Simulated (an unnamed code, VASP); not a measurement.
# Si (Silicon) in two plane-wave programs

One calculation is typed for both programs; each brings its own data sets and cutoff. How far apart do they land? The cell comes out of the VASP series on this material, whose earlier steps may have relaxed, scaled or displaced it; both programs get it as it stands.

Main program and level: unnamed code; plane waves, with VASP 6.6.1 beside it; relaxation of cell and atoms at RPBE.

## (1) The starting structure

It takes space group Fd-3m (No. 227, cubic). The conventional cell has a = 5.497 Å, b = 5.497 Å, c = 5.497 Å, α = 90.00°, β = 90.00°, γ = 90.00°. Nearest to Si lie 4 Si at 2.38 Å.

## (2) VASP: relaxation of cell and atoms, RPBE

The relaxed volume is the usual yardstick between codes: its relative difference is about their pressure difference at one cell divided by the bulk modulus.

Lines of VASP's logs that name or quote its potential files are left out.

Input file INCAR:

```
SYSTEM = Si
PREC = Accurate
ENCUT = 450
EDIFF = 1E-07
NELM = 100
ISMEAR = 0
SIGMA = 0.03
LREAL = .FALSE.
ALGO = Normal
GGA = RP
NBANDS = 10
LORBIT = 11
LWAVE = .FALSE.
LCHARG = .FALSE.
KPAR = 8
IBRION = 2
NSW = 50
ISIF = 3
EDIFFG = -0.002
```

Input file POSCAR:

```
Si
1.0
    0.0000000000      2.7486190009      2.7486190009
    2.7486190009      0.0000000000      2.7486190009
    2.7486190009      2.7486190009      0.0000000000
Si
2
Direct
    0.7500000000      0.7500000000      0.7500000000
    0.5000000000      0.5000000000      0.5000000000
```

Input file KPOINTS:

```
Automatic mesh
0
Gamma
10 10 10
0 0 0
```

The projector-augmented-wave data sets are Si (PBE family, release 64).

Started as:

```
$ mpirun -np 8 vasp_std
```

Numbers of over 12 decimals in the logs are rounded to 6 here.

The program printed:

```text
[banner, memory and clock lines left out]
running    8 mpi-ranks, on    1 nodes
 distrk:  each k-point on    1 cores,    8 groups
 distr:  one band on    1 cores,    1 groups

 POSCAR found type information on POSCAR Si
 POSCAR found :  1 types and       2 ions
|                                                                             |
|           W    W    AA    RRRRR   N    N  II  N    N   GGGG   !!!           |
|           W    W   A  A   R    R  NN   N  II  NN   N  G    G  !!!           |
|           W    W  A    A  R    R  N N  N  II  N N  N  G       !!!           |
|           W WW W  AAAAAA  RRRRR   N  N N  II  N  N N  G  GGG   !            |
|           WW  WW  A    A  R   R   N   NN  II  N   NN  G    G                |
|           W    W  A    A  R    R  N    N  II  N    N   GGGG   !!!           |
|                                                                             |
|     For optimal performance we recommend to set                             |
|       NCORE = 2 up to number-of-cores-per-socket                            |
|     NCORE specifies how many cores store one orbital (NPAR=cpu/NCORE).      |
|     This setting can greatly improve the performance of VASP for DFT.       |
|     The default, NCORE=1 might be grossly inefficient on modern             |
|     multi-core architectures or massively parallel machines. Do your        |
|     Unfortunately you need to use the default for GW and RPA                |
|     calculations (for HF NCORE is supported but not extensively tested      |
|     yet).                                                                   |
|                                                                             |

|                                                                             |
|               ----> ADVICE to this user running VASP <----                  |
|                                                                             |
|     You enforced a specific xc type in the INCAR file but a different       |
|     [... a line on the potential file left out ...]
|     I HOPE YOU KNOW WHAT YOU ARE DOING!                                     |
|                                                                             |

 LDA part: xc-table for (Slater+PW92), standard interpolation
 POSCAR, INCAR and KPOINTS ok, starting setup
 FFT: planning ... GRIDC
 FFT: planning ... GRID_SOFT
 FFT: planning ... GRID
 WAVECAR not read
 entering main loop
       N       E                     dE             d eps       ncg     rms          rms(c)
DAV:   1     0.693940379189E+01    0.69394E+01   -0.30886E+03   948   0.578E+02
DAV:   2    -0.998015373118E+01   -0.16920E+02   -0.16176E+02  1316   0.821E+01
DAV:   3    -0.104420499533E+02   -0.46190E+00   -0.46114E+00  1166   0.124E+01
DAV:   4    -0.104453824264E+02   -0.33325E-02   -0.33321E-02  1152   0.132E+00
DAV:   5    -0.104454153928E+02   -0.32966E-04   -0.32966E-04  1182   0.119E-01    0.552E+00
DAV:   6    -0.103597310081E+02    0.85684E-01   -0.49786E-02  1052   0.103E+00    0.335E+00
DAV:   7    -0.103218952354E+02    0.37836E-01   -0.10276E-01  1098   0.166E+00    0.158E-01
DAV:   8    -0.103239575736E+02   -0.20623E-02   -0.46066E-03  1046   0.395E-01    0.102E-01
DAV:   9    -0.103247328962E+02   -0.77532E-03   -0.12363E-03  1108   0.204E-01    0.512E-02
DAV:  10    -0.103247643976E+02   -0.31501E-04   -0.28626E-05  1242   0.367E-02    0.195E-02
DAV:  11    -0.103247784980E+02   -0.14100E-04   -0.32169E-05  1030   0.344E-02    0.120E-02
DAV:  12    -0.103247786160E+02   -0.11799E-06   -0.17537E-07  1176   0.301E-03    0.160E-02
DAV:  13    -0.103247784006E+02    0.21545E-06   -0.34044E-07   992   0.473E-03    0.803E-04
DAV:  14    -0.103247784784E+02   -0.77812E-07   -0.85627E-09   604   0.679E-04
   1 F= -.10324778E+02 E0= -.10324778E+02  d E =-.103248E+02
 curvature:   0.00 expect dE= 0.000E+00 dE for cont linesearch  0.000E+00
 trial: gam= 0.00000 g(F)=  0.939E-50 g(S)=  0.116E-06 ort = 0.000E+00 (trialstep = 0.100E+01)
 search vector abs. value=  0.117E-06
 reached required accuracy - stopping structural energy minimisation
```

From OUTCAR (step 2):

```text
ion  position               nearest neighbor table
   1  0.750  0.750  0.750-   2 2.38   2 2.38   2 2.38   2 2.38
   2  0.500  0.500  0.500-   1 2.38   1 2.38   1 2.38   1 2.38

  LATTYP: Found a face centered cubic cell.
 ALAT       =     5.4972380018

 Subroutine GETGRP returns: Found 48 space group operations
 (whereof 24 operations were pure point group operations)

The static configuration has the point symmetry T_d .
 The point group associated with its full space group is O_h .

 Found     47 irreducible k-points:

   k-points           NKPTS =     47   k-points in BZ     NKDIM =     47   number of bands    NBANDS=     10

   dimension x,y,z NGX =    28 NGY =   28 NGZ =   28
   dimension x,y,z NGXF=    56 NGYF=   56 NGZF=   56

   ENCUT  =  450.0 eV  33.07 Ry    5.75 a.u.   6.72  6.72  6.72*2*pi/ulx,y,z

   NELECT =       8.0000    total number of electrons

 k-points in reciprocal lattice and weights: Automatic mesh
   0.00000000  0.00000000  0.00000000       0.001
   0.10000000  0.00000000  0.00000000       0.008
   0.20000000  0.00000000  0.00000000       0.008
   0.30000000  0.00000000  0.00000000       0.008
   0.40000000  0.00000000  0.00000000       0.008
   0.50000000  0.00000000  0.00000000       0.004
   0.10000000  0.10000000  0.00000000       0.006
   0.20000000  0.10000000  0.00000000       0.024
   0.30000000  0.10000000  0.00000000       0.024
[...]
-0.30000000  0.40000000  0.20000000       0.024
  -0.30000000  0.50000000  0.20000000       0.012

 average (electrostatic) potential at core
       1 -83.7754       2 -83.7754

 E-fermi :   5.6701

 k-point     1 :       0.0000    0.0000    0.0000
  band No.  band energies     occupation
      1      -6.1531      2.00000
      2       5.5332      2.00000
      3       5.5332      2.00000
      4       5.5332      2.00000
      5       8.0884      0.00000
      6       8.0884      0.00000
      7       8.0884      0.00000
      8       8.6103      0.00000
      9      13.1810      0.00000
    ...

 k-point     2 :       0.1000    0.0000    0.0000
  band No.  band energies     occupation
      1      -6.0264      2.00000
      2       4.4041      2.00000
      3       5.3428      2.00000
      4       5.3428      2.00000
      5       8.0518      0.00000
      6       8.3694      0.00000
      7       8.3694      0.00000
      8       9.5887      0.00000
      9      12.8512      0.00000
    ...

 k-point     3 :       0.2000    0.0000    0.0000
  band No.  band energies     occupation
      1      -5.6526      2.00000
      2       2.5878      2.00000
      3       4.9742      2.00000
      4       4.9742      2.00000
      5       7.6922      0.00000
      6       8.8669      0.00000
      7       8.8669      0.00000
      8      11.3704      0.00000
      9      12.5580      0.00000
    ...

  Total        0.0012687      0.0012687      0.0012687      0.0000000      0.0000000      0.0000000
  in kB        0.0489427      0.0489427      0.0489427      0.0000000      0.0000000      0.0000000
  external PRESSURE =       0.0489427 kB  Pullay stress =       0.0000000 kB

  energy-cutoff  :      450.00
  volume of cell :       41.53
      direct lattice vectors                 reciprocal lattice vectors
     0.000000000  2.748619001  2.748619001    -0.181909533  0.181909533  0.181909533
     2.748619001  0.000000000  2.748619001     0.181909533 -0.181909533  0.181909533
     2.748619001  2.748619001  0.000000000     0.181909533  0.181909533 -0.181909533

 POSITION                                       TOTAL-FORCE (eV/Angst)
 -----------------------------------------------------------------------------------
      4.12293      4.12293      4.12293        -0.000000      0.000000      0.000000
      2.74862      2.74862      2.74862         0.000000     -0.000000     -0.000000
 -----------------------------------------------------------------------------------
    total drift:                                0.000000      0.000000     -0.000000

  FREE ENERGIE OF THE ION-ELECTRON SYSTEM (eV)
  ---------------------------------------------------
  free  energy   TOTEN  =       -10.3247784784 eV

  energy  without entropy=      -10.3247784784  energy(sigma->0) =      -10.32477848

 reached required accuracy - stopping structural energy minimisation

 total charge
# of ion       s       p       d       tot
------------------------------------------
    1        0.751   0.921   0.000   1.672
    2        0.751   0.921   0.000   1.672
--------------------------------------------------
tot          1.502   1.842   0.000   3.343

[... 3 further parts left out ...]
```

## (3) the unnamed code: relaxation of cell and atoms, RPBE

The unnamed code runs on its default PAW (the set named soft_2) files.

The same cell, functional, mesh and smearing now go to the unnamed code, which takes its cutoff from its data sets.

Input file input.yaml:

```yaml
crystal:
  lattice:
    - [0.0, 2.7486190009, 2.7486190009]
    - [2.7486190009, 0.0, 2.7486190009]
    - [2.7486190009, 2.7486190009, 0.0]
  atoms:
    - { symbol: Si, position: [0.75, 0.75, 0.75] }
    - { symbol: Si, position: [0.5, 0.5, 0.5] }
hamiltonian:
  xc: rpbe
  pseudopotentials: { kind: paw }
kpoints:
  mp_grid: { grid: [10, 10, 10] }
scf:
  occupations: { method: gaussian, width: 0.03 }
relax:
  f_tol: 0.01
  max_steps: 60
  cell: { stress_tol: 0.05 }
output:
  forces: true
  stress: true
  write_density: true
  write_potential: true
  elf: true
  volumetric_format: npy
```

Started as:

```
$ dft run input.yaml --threads 4 --pin off --max-ram 9216MiB --backend cpu --events-out ev --progress --plain --runs-dir out
```

The program printed:

```text
Engine: dft, aarch64-unknown-linux-gnu
Pseudopotentials: kind: paw
Pseudopotential: Si, paw, valence charge 4, recommended cutoff 420 eV (normal), Si.paw
Functional definition: RPBE
  parameter kappa = 0.804
  parameter beta = 0.066725
  exchange = rpbe_x(kappa = kappa, mu = beta*pi^2/3)
  correlation = pbe_c(beta = beta)
Crystal: 2 atoms, lattice volume = 41.531 Å³
Basis set: ecut = 420 eV, 869 PW (Γ), exchange–correlation on 54×54×54 points (8 copies of the dense FFT grid, shifted against one another)
Bands: 8, of which v1, the nominal top of the filled ones, is band 4 counted from 1 (3 counted from 0)
Symmetry: 48 space group operations
Space group: Fd-3m (ITA 227), of the structure as read, at distance tolerance 3.5e-5 Å
k-points: 47 of 1000
Non-local potential: Si, projectors of the file, l = 0: 2, l = 1: 2, l = 2: 2
PAW form: soft (Blöchl's): semilocal exchange-correlation on the pseudo side does not see the compensation charge
PAW frozen core: Si, regenerated for the run's functional, and the local potential with it (the file was generated under x = pbe(κ = 0.804, μ = 0.219515), c = pbe(β = 0.066725))
PAW one-centre angular grid: Si, 110 points (default); XC on 64 Gauss nodes
Initial density: superposition of atomic densities (neutral atoms: chi_scale 0, normalization atom), corrected by the library's trained network
Initial wavefunctions: pseudopotential atomic-orbital guess
Functional: x = rpbe, c = pbe(β = 0.066725)
SCF iter   1: F=—  HF=-1277.807177 eV  |F-HF|=—  |Δ(HF+E_count)|=         —  Δρ=1.62e-3  dr2=9.72e-4  ethr=1.77e-3  ⟨swp⟩=6.1  Hψ=3371  notcnv=0
preconditioner: auto → none  [insulator: Δε(μ)=0.688 eV  Ē_g=9.331 eV  σ=0.030 eV  W_gap=1.00  n_scr=8 (ndim 8)  ℏωp=16.3 eV  f_vac=0.000  D(μ)=0.00/eV (n_scr^D=0)  ε∞_Penn≈4.1]
SCF iter   2: F=—  HF=-1277.807382 eV  |F-HF|=—  |Δ(HF+E_count)|=   2.05e-4  Δρ=6.40e-4  dr2=1.02e-4  ethr=1.22e-5  ⟨swp⟩=2.4  Hψ=961  notcnv=0
SCF iter   3: F=—  HF=-1277.807459 eV  |F-HF|=—  |Δ(HF+E_count)|=   7.66e-5  Δρ=1.43e-4  dr2=4.20e-6  ethr=1.27e-6  ⟨swp⟩=2.2  Hψ=551  notcnv=0
SCF iter   4: F=—  HF=-1277.807457 eV  |F-HF|=—  |Δ(HF+E_count)|=   1.42e-6  Δρ=1.66e-5  dr2=1.84e-7  ethr=5.25e-8  ⟨swp⟩=2.0  Hψ=564  notcnv=0
iter 5 did not close the SCF: its close was put off for the readings that it lacked (scf_convergence_deferred on its scf_iter line)
SCF iter   5: F=-1277.807458 eV  HF=-1277.807458 eV  |F-HF|=2.16e-9  |Δ(HF+E_count)|=   3.01e-7  Δρ=1.54e-6  dr2=5.51e-10  ethr=2.30e-9  ⟨swp⟩=2.0  Hψ=564  notcnv=0
SCF iter   6: F=-1277.807458 eV  HF=-1277.807458 eV  |F-HF|=6.14e-12  |Δ(HF+E_count)|=   2.97e-9  Δρ=1.09e-7  dr2=2.65e-12  ethr=6.89e-12  ⟨swp⟩=4.9  Hψ=1793  notcnv=0
SCF 1 converged in 6 iterations: F = -1277.807458 eV  dr2 = 2.65e-12
  greatest PAW one-centre occupation: 0.631 electrons in one spin orbital (limit 2), on the Si atom at site 1 (counted from 0), in its partial waves of l = 0
relax step   1: F+E_penalty+E_count = -1277.80745776 eV  Δ(F+E_penalty+E_count) = +0.000e0 eV  max|allowed force component| = 1.388e-17 eV/Å  Δτ_max = 0.0000 Å  P = +0.232 GPa  Ω = 41.531 Å³  (6 SCF iters, accepted)
[...]
relax step   2: F+E_penalty+E_count = -1277.80752588 eV  Δ(F+E_penalty+E_count) = -6.812e-5 eV  max|allowed force component| = 4.626e-17 eV/Å  Δτ_max = 0.0000 Å  P = +0.053 GPa  Ω = 41.618 Å³  energy of the carried Pulay correction = -8.924e-6 eV  (3 SCF iters, dr2 threshold 1.35e-7 eV, accepted)
[...]
relax step   3: F+E_penalty+E_count = -1277.80752751 eV  Δ(F+E_penalty+E_count) = -1.623e-6 eV  max|allowed force component| = 9.714e-17 eV/Å  Δτ_max = 0.0000 Å  P = +0.000 GPa  Ω = 41.643 Å³  energy of the carried Pulay correction = -1.154e-5 eV  (3 SCF iters, dr2 threshold 6.91e-9 eV, accepted)
[...]
relax step   4: F+E_penalty+E_count = -1277.80753634 eV  Δ(F+E_penalty+E_count) = -8.832e-6 eV  max|allowed force component| = 8.327e-17 eV/Å  Δτ_max = 0.0000 Å  P = +0.001 GPa  Ω = 41.643 Å³  stress off target by 1.04e-3 GPa  SCF on the basis re-selected at this cell (its energy is not comparable with the rows above)  (4 SCF iters)
basis re-selected at this cell: Δ(F+E_penalty+E_count) = -8.832e-6 eV, ΔP = +0.001 GPa vs the last step (what re-selecting the basis moved, of the pressure what is left beyond the Pulay correction that the steps carried, after the strain that the cell walked since its last selection, with what the two solves' SCF thresholds leave and, on support functions, any second-order correction that the steps lacked; it is no m [...]
SCF converged after 4 iterations
Free energy (F): -1277.807536 eV
Harris-Foulkes:  -1277.807536 eV  (|F-HF|=1.36e-12)
Internal energy: -1277.807536 eV  (E = F + TS)
E sigma→0 (E₀):  -1277.807536 eV
Fermi energy:    6.258646 eV
--- Per-component energies (eV) ---
  E_band       = 7.708604
  E_kinetic    = 79.571031
  E_local      = -56.187072  (includes V_loc(G=0)·N_el)
  E_nonlocal   = 50.409901
  E_hartree    = 15.402107
  E_xc         = -110.049624
  E_vxc        = -92.581600  (∫ρ·V_xc dr)
  E_paw        = -1031.343375  (= ΣΔE_a)
  E_vpaw       = -4.307880  (= ΣTr[D̂ρ^β])
  E_aug_tail   = 0.000014  (compensation charges beyond the density's cutoff)
  E_ewald      = -225.562551
  E_core_change = -0.047966  (= ΣΔE_core)
  E_smearing   = -0.000000  (= −TS)
  E_closure    = 0.000000  (closes the sum)
  Σ components = -1277.807536   (vs F -1277.807536, Δ=0.00e0)
--- Forces (eV/Å), atoms counted from 1 ---
  atom   1  Si    -0.00000000    -0.00000000     0.00000000
  atom   2  Si     0.00000000    -0.00000000    -0.00000000
  max |Σ_I F_I| component: 5.55e-17 eV/Å
--- Stress (GPa, compression-positive) ---
        0.001038      -0.000000      -0.000000
       -0.000000       0.001038      -0.000000
       -0.000000      -0.000000       0.001038
  P = ⅓ Tr σ = 0.0010 GPa (0.010 kbar)
--- Band table (eV; the first three rows and the last of 47) ---
  k-point 0: bands = ["-5.7748", "5.9045", "5.9045", "5.9045", "8.4569", "8.4569", "8.4569", "8.9433"]
  k-point 1: bands = ["-5.6483", "4.7724", "5.7136", "5.7136", "8.4133", "8.7382", "8.7382", "9.9322"]
  k-point 2: bands = ["-5.2753", "2.9562", "5.3441", "5.3441", "8.0524", "9.2369", "9.2369", "11.7163"]
  k-point 46: bands = ["-1.6420", "-1.6420", "2.3035", "2.3035", "9.3714", "9.3714", "11.7475", "11.7475"]
--- Relaxed structure (3 steps of the walk, 3 accepted, 1 SCFs on fresh bases) ---
  F+E_penalty+E_count = -1277.80753634 eV   max|allowed force component| = 8.327e-17 eV/Å   (the final SCF, on the basis selected at the relaxed cell)
  cell:  # Å, volume = 41.6434 Å³
    - [0, 2.751094, 2.751094]
    - [2.751094, 0, 2.751094]
    - [2.751094, 2.751094, 0]
  atoms:
    - { symbol: Si, position: [0.750000, 0.750000, 0.750000] }
    - { symbol: Si, position: [0.5, 0.5, 0.5] }
```

Wall time 1.3 s (4 threads of Arm Neoverse V1, shared host); peak memory 0.31 GiB; 4.3 s of CPU time.

## (4) Side by side

Known differences besides the PAW data sets themselves: both relaxations stop at a tolerance, which leaves soft axes loose, and VASP keeps its plane-wave basis; the cutoff is 420 eV in the unnamed code and 450 eV in VASP; the unnamed code makes its cores anew for this functional, VASP keeps those of its PBE data sets; VASP leaves aspherical gradient terms in its spheres out (LASPH is not set), the unnamed code keeps them; the unnamed code adds a Pulay correction to the stress that steers its cell, VASP none. Total energies have different zeros and are not compared.

The two programs side by side:

| quantity | unnamed code | VASP | difference |
| --- | --- | --- | --- |
| volume (Å³) | 41.64 | 41.53 | +0.27 % |
| edge a after relaxation, in the typed setting (Å) | 3.891 | 3.887 | +0.09 % |

The walks stopped with 0.00 GPa left in the unnamed code and 0.00 GPa in VASP; each walk ends within a tolerance, so the volume difference is uncertain by about these residues over the bulk modulus, most in soft cells.

## (5) What came out

- difference in volume (relaxation of cell and atoms, RPBE): 0.27 %

**Reading.** The difference in volume is 0.27 % (relaxation of cell and atoms, RPBE), within the 1.2 % picked in this series as the mark of a large difference, as far as the stopping tolerances let one tell. Differences of this kind measure data sets and numerical settings, not the functional's error against experiment.

[Lines on the potential files, build, host, timing and source positions are cut from VASP's logs without a mark.]

[Logs are printed without paths, hosts, clocks, repeated set-up lines and the standing remarks that a program may print on its own settings, such as how far it seeks lower states.]

[Hosts, paths, dates, database ids (printed as entryN), source tags and the programs' standing remarks are cut or masked in the printed files.]
